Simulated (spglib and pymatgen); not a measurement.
ZrSe$_{3}$ in P2₁/m

Space group P2₁/m (No. 11); a = 5.4804 Å, b = 3.7799 Å, c = 9.7117 Å, α = γ = 90.00°, β = 97.61°

| atom | site | symmetry | x | y | z |
|---|---|---|---|---|---|
| Zr | 2e | m | 0.2855 | 0.2500 | 0.6532 |
| Se | 2e | m | 0.8864 | 0.2500 | 0.1758 |
| Se | 2e | m | 0.4591 | 0.2500 | 0.1784 |
| Se | 2e | m | 0.2377 | 0.7500 | 0.4473 |

Problem. Describe the stacking of atomic layers parallel to (001) and the surface mesh of an ideal cut.

Solution. Surface mesh 3.780 Å × 5.480 Å, angle 90.0°, area 20.72 Å². The stacking repeats (up to a lateral shift) every 9.626 Å. Layers (atoms within 0.1 Å grouped), per mesh:

```json
[
 {"layer": "1", "height (Å)": "0.01", "atoms": "Se2", "gap to next (Å)": "1.63"},
 {"layer": "2", "height (Å)": "1.65", "atoms": "Zr", "gap to next (Å)": "0.97"},
 {"layer": "3", "height (Å)": "2.61", "atoms": "Se", "gap to next (Å)": "1.02"},
 {"layer": "4", "height (Å)": "3.63", "atoms": "Se", "gap to next (Å)": "0.97"},
 {"layer": "5", "height (Å)": "4.60", "atoms": "Zr", "gap to next (Å)": "1.63"},
 {"layer": "6", "height (Å)": "6.23", "atoms": "Se2", "gap to next (Å)": "3.41"}
]
```

The structure is the DFT-relaxed one (GGA, GGA+U or r2SCAN) of Materials Project entry mp-1683. (spglib and pymatgen; tolerance 0.01 Å.)
